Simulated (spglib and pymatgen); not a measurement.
```yaml
crystal:
  lattice:
    - [6.02455, 0.00000, 0.00000]
    - [0.00000, 3.69976, 0.00000]
    - [0.00000, 0.00000, 7.12059]
  atoms:
    - { symbol: V, position: [0.52683, 0.25000, 0.82995] }
    - { symbol: V, position: [0.47317, 0.75000, 0.17005] }
    - { symbol: V, position: [0.97317, 0.75000, 0.32995] }
    - { symbol: V, position: [0.02683, 0.25000, 0.67005] }
    - { symbol: Ni, position: [0.64625, 0.25000, 0.43650] }
    - { symbol: Ni, position: [0.35375, 0.75000, 0.56350] }
    - { symbol: Ni, position: [0.85375, 0.75000, 0.93650] }
    - { symbol: Ni, position: [0.14625, 0.25000, 0.06350] }
    - { symbol: As, position: [0.75993, 0.25000, 0.12351] }
    - { symbol: As, position: [0.24007, 0.75000, 0.87649] }
    - { symbol: As, position: [0.74007, 0.75000, 0.62351] }
    - { symbol: As, position: [0.25993, 0.25000, 0.37649] }
```

**Question.** Give the reciprocal lattice vectors (with 2π) and the volume of the Brillouin zone.

**Answer.** rows in 1/Å:
```
1.0429  0.0000  0.0000
0.0000  1.6983  0.0000
0.0000  0.0000  0.8824
```

Zone volume 1.563 Å⁻³.

**Question.** Reduce the Γ-centred 4×6×3 Monkhorst–Pack mesh by symmetry and time reversal: how many points are left?

**Answer.** 24 of 72.

Coordinates from mp-1101976 of the Materials Project (computed, not measured). By spglib and pymatgen, symprec 0.01 Å.
